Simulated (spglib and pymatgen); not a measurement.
Space group P6₃/mmc (No. 194); a = 6.6447 Å, b = 6.6447 Å, c = 10.5821 Å, α = 90.00°, β = 90.00°, γ = 120.00°

```csv
atom,site,symmetry,x,y,z
Ba,4f,3m.,0.3333,0.6667,0.0562
Mg,6h,mm2,0.3221,0.1611,0.2500
Mg,2a,-3m.,0.0000,0.0000,0.0000
```

All Mg atoms are moved by 0.15 Å along [111], the rest is kept.

Task: What space group results, and how do the sites split?

Result: Monoclinic, point group m (order 2, from 24), Pearson symbol mS24. Sites in one of the equivalent settings:

Space group Cc (No. 9); a = 6.6447 Å, b = 11.5090 Å, c = 10.5821 Å, α = β = γ = 90.00°

| atom | site | symmetry | x | y | z |
|---|---|---|---|---|---|
| Ba | 4a | 1 | 0.0000 | 0.6667 | 0.4438 |
| Ba | 4a | 1 | 0.0000 | 0.6667 | 0.0562 |
| Mg | 4a | 1 | 0.2536 | 0.0805 | 0.7620 |
| Mg | 4a | 1 | 0.2704 | 0.4195 | 0.2620 |
| Mg | 4a | 1 | 0.0120 | 0.1611 | 0.2620 |
| Mg | 4a | 1 | 0.0120 | 0.0000 | 0.0120 |

Structure: Materials Project mp-1935, relaxed with DFT. By spglib and pymatgen, symprec 0.01 Å.
